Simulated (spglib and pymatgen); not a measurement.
Space group P2₁/m (No. 11); a = 8.0654 Å, b = 8.4794 Å, c = 11.0587 Å, α = γ = 90.00°, β = 109.97°

```csv
atom,site,symmetry,x,y,z
Cs,2e,m,0.2016,0.2500,0.5414
Cs,2e,m,0.2872,0.2500,0.0845
Hg,2e,m,0.1963,0.7500,0.2835
I,4f,1,0.9663,0.0130,0.2231
I,2e,m,0.4144,0.7500,0.1330
I,2e,m,0.6305,0.2500,0.4448
```

**Question.** Describe the stacking of atomic layers parallel to (110) and the surface mesh of an ideal cut.

**Answer.** Surface mesh 11.059 Å × 11.703 Å, angle 103.6°, area 125.78 Å². The stacking repeats (up to a lateral shift) every 5.651 Å. Layers (atoms within 0.1 Å grouped), per mesh:

```tsv
layer	height (Å)	atoms	formal charge	gap to next (Å)
1	0.00	I	-1	0.25
2	0.25	I	-1	0.37
3	0.63	Hg	+2	0.19
4	0.81	I	-1	0.23
5	1.05	I	-1	0.19
6	1.23	Hg	+2	0.37
7	1.60	I	-1	0.25
8	1.86	I	-1	1.65
9	3.51	Cs2 I	+1	0.50
10	4.00	Cs2 I	+1	1.65
```

With formal charges Cs +1, Hg +2, I -1: the layers are charged, but a repeat unit that starts at layer 2 has no dipole, Tasker type II (non-polar for that cut).

Coordinates from mp-28421 of the Materials Project (computed, not measured). By spglib and pymatgen, symprec 0.01 Å.
